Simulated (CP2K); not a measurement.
```
CELL_PARAMETERS angstrom
      3.20037     0.00000     0.00000
      0.00000     3.20037     0.00000
      0.00000     0.00000    26.47940
ATOMIC_POSITIONS crystal
  Si 0.50000 0.50000 0.62235
  Si 0.00000 0.00000 0.37765
  W  0.00000 0.00000 0.57370
  Si 0.00000 0.00000 0.47494
  Si 0.50000 0.50000 0.52506
  W  0.50000 0.50000 0.42629
```

Computed with PBE, GPW, DZVP-MOLOPT-SR-GTH basis, GTH-PBE potentials (GTH_POTENTIALS) (CP2K).

The set-up and first iterations of a CP2K log for a (001) slab of WSi2 (cut from a parent of space group no. 139; 6 atoms in the cell):

```
 GLOBAL| Method name                                                        CP2K
 GLOBAL| Project name                                                        scf
 GLOBAL| Run type                                                   ENERGY_FORCE

 TOTAL NUMBERS AND MAXIMUM NUMBERS

  Total number of            - Atomic kinds:                                   2
                             - Atoms:                                          6
                             - Shell sets:                                     6
                             - Shells:                                        36
                             - Primitive Cartesian functions:                 28
                             - Cartesian basis functions:                    118
                             - Spherical basis functions:                    104

  Maximum angular momentum of- Orbital basis functions:                        3
   [... lines left out ...]
                        max_diis:                                              4
                        eps_scf:                                        1.00E-07
                        eps_diis:                                       1.00E-01
                        eps_eigval:                                     1.00E-05
                        level_shift [a.u.]:                             0.000000
                        added MOs                                         8    0
                        Mixing method:                            BROYDEN_MIXING
                                                charge density mixing in g-space
                        Smear method:                                   GAUSSIAN
                        Smearing width (sigma) [a.u.]:                  3.67E-03
                        Accuracy threshold:                             1.00E-10
                        No outer SCF

 Extrapolation method: initial_guess

 Number of electrons:                                                         44
 Number of occupied orbitals:                                                 22
 Number of molecular orbitals:                                                30

 Number of orbital functions:                                                104
 Number of independent orbital functions:                                    104
 SCF WAVEFUNCTION OPTIMIZATION

  Step     Update method      Time    Convergence         Total energy    Change
     1 NoMix/Diag. 0.30E+00      -     1.39545915      -153.7293241834 -1.54E+02
     2 Broy./Diag. 0.30E+00      -     0.06648447      -152.8052885250  9.24E-01
     3 Broy./Diag. 0.30E+00      -     0.27399260      -152.4018224568  4.03E-01
     4 Broy./Diag. 0.30E+00      -     0.06436698      -152.8204991543 -4.19E-01
     5 Broy./Diag. 0.30E+00      -     0.20063517      -152.6189728572  2.02E-01
     6 Broy./Diag. 0.30E+00      -     0.18361686      -152.1199915152  4.99E-01
```

Problem. How does the run end?

Solution. The run ended unconverged after 100 iterations. It gives no final result for the task that was set. The log goes on:

```
   [... 90 lines left out ...]
    97 Broy./Diag. 0.30E+00      -     0.00000111      -152.1882561049 -2.41E-07
    98 Broy./Diag. 0.30E+00      -     0.00000569      -152.1882564265 -3.22E-07
    99 Broy./Diag. 0.30E+00      -     0.00001248      -152.1882566423 -2.16E-07
   100 Broy./Diag. 0.30E+00      -     0.00001570      -152.1882567325 -9.02E-08
  Leaving inner SCF loop after reaching   100 steps.

  Total dipole moment perpendicular to
  the slab [electrons-Angstroem]:               0.0000173081

  Overlap energy of the core charge distribution:               0.00000000032384
  Self energy of the core charge distribution:               -245.81189262989787
  Core Hamiltonian energy:                                     53.31224095933842
  Hartree energy:                                              60.73534108662103
  Exchange-correlation energy:                                -20.42288959329577
  Smearing free energy correction:                             -0.00105655541107
  Fermi energy:                                                 0.03023496900952

  Total energy:                                              -152.18825673246312
  Total energy (extrapolated to sigma->0):                   -152.18772845475758

 *******************************************************************************
   [... lines left out ...]
 * /| |                                                                        *
 * / \                                                            qs_scf.F:702 *
 *******************************************************************************

 ===== Routine Calling Stack =====

            4 scf_env_do_scf
            3 qs_energies
            2 qs_forces
            1 CP2K
Abort(1) on node 0 (rank 0 in comm 0): application called MPI_Abort(MPI_COMM_WORLD, 1) - process 0
```

The starting cell has typed, rounded lattice constants, without a prior relaxation at this level. The slab is cut from that crystal, and its faces are unrelaxed. Its lattice was rescaled by up to half a per cent. Values carry the incompleteness of an atom-centred basis.

The run was DFT PBE, GPW, DZVP-MOLOPT-SR-GTH basis, GTH-PBE potentials (GTH_POTENTIALS). Main settings of its input:

| setting | value |
|---|---|
| CUTOFF | 500 Ry |
| REL_CUTOFF | 50 Ry |
| SMEAR/METHOD | GAUSSIAN |
| SIGMA | 0.1 eV |
| KPOINTS/SCHEME | MONKHORST-PACK 5 5 1 |
| XC_FUNCTIONAL | PBE |
| Si/BASIS_SET | DZVP-MOLOPT-SR-GTH-q4 |
| Si/POTENTIAL | GTH-PBE-q4 |
| W/BASIS_SET | DZVP-MOLOPT-SR-GTH-q14 |
| W/POTENTIAL | GTH-PBE-q14 |
| SURFACE_DIPOLE_CORRECTION | T |
| METHOD | GPW |
